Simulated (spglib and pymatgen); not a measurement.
An unreduced description of a crystal follows.

```xyz
21
Lattice="-13.7098 7.9154 3.4370 -4.5700 -7.9154 0.0000 4.5700 -7.9154 0.0000" Properties=species:S:1:pos:R:3 pbc="T T T"
Fe   -14.4415    -1.8208     2.5267
Fe    -0.8368    -4.9363     0.8082
Fe    -9.2058     2.4480     2.5267
Fe   -12.5313    -0.1506     2.5267
Fe    -2.6447   -10.1826     0.8082
Fe    -8.5491    -3.8867     2.5267
Fe    -1.7686    -0.8622     0.8082
Fe    -9.0403    -1.3973     2.5267
Fe    -3.9005    -7.4328     0.8082
Fe    -4.8309    -3.7062     0.8082
Fe    -0.8912    -7.7201     0.8082
Fe   -11.3742    -6.2866     2.5267
Li   -11.6187    -3.1682     2.5267
Li    -7.0487    -5.8067     0.8082
P     -3.8982    -1.6680     0.8082
P     -3.0683    -5.1476     0.8082
P    -10.2865     0.4684     2.5267
P    -10.8642     4.0825     2.5267
P     -7.0487    -0.5298     2.5267
P     -9.1354    -6.1402     2.5267
P     -5.0398   -10.6045     0.8082
```

### Question
Reduce this cell to its standard setting and name the space group.

### Answer
Hexagonal, point group -6, Pearson symbol hP21; the primitive cell holds 21 atoms. Sites, in one of the equivalent choices of origin:

Space group P-6 (No. 174); a = 9.140 Å, b = 9.140 Å, c = 3.437 Å, α = 90.00°, β = 90.00°, γ = 120.00°

```json
[
 {"atom": "Li", "site": "1a", "symmetry": "-6..", "x": "0.0000", "y": "0.0000", "z": "0.0000"},
 {"atom": "Li", "site": "1d", "symmetry": "-6..", "x": "0.3333", "y": "0.6667", "z": "0.5000"},
 {"atom": "Fe", "site": "3j", "symmetry": "m..", "x": "0.3940", "y": "0.2237", "z": "0.0000"},
 {"atom": "Fe", "site": "3k", "symmetry": "m..", "x": "0.2234", "y": "0.2913", "z": "0.5000"},
 {"atom": "Fe", "site": "3k", "symmetry": "m..", "x": "0.5388", "y": "0.1138", "z": "0.5000"},
 {"atom": "Fe", "site": "3j", "symmetry": "m..", "x": "0.0908", "y": "0.3812", "z": "0.0000"},
 {"atom": "P", "site": "3k", "symmetry": "m..", "x": "0.2501", "y": "0.0605", "z": "0.5000"},
 {"atom": "P", "site": "1e", "symmetry": "-6..", "x": "0.6667", "y": "0.3333", "z": "0.0000"},
 {"atom": "P", "site": "3j", "symmetry": "m..", "x": "0.0840", "y": "0.6245", "z": "0.0000"}
]
```

Coordinates from mp-760680 of the Materials Project (computed, not measured). By spglib and pymatgen, symprec 0.01 Å.
